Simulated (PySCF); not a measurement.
Gas-phase reaction: 4 CH3I ⇌ 4 HI + C4H8 (cis-2-butene)

Method: PySCF energies (xtb for GFN2) plus ideal-gas RRHO corrections (1 bar). † marks an energy on the PBE0/def2-TZVP geometry and frequencies; other levels use their own. MP2 freezes the core. All species are closed-shell singlets. I: scalar-relativistic def2 core potential, no spin-orbit coupling. MP2 isn't extrapolated to the basis-set limit.

ωB97X-V/def2-TZVP† gives ΔH°(298 K) = 41 kJ.

Q: What do BLYP/def2-TZVP†, MP2/def2-TZVPP†, GFN2-xTB give?

A: BLYP/def2-TZVP†: 26 kJ; MP2/def2-TZVPP†: 51 kJ; GFN2-xTB: -77 kJ. For scale, ΔH°(298 K) is 41 kJ at this level, 34 kJ at ωB97M-V/def2-TZVP†, and runs from -77 to 52 kJ over the 17 levels computed.
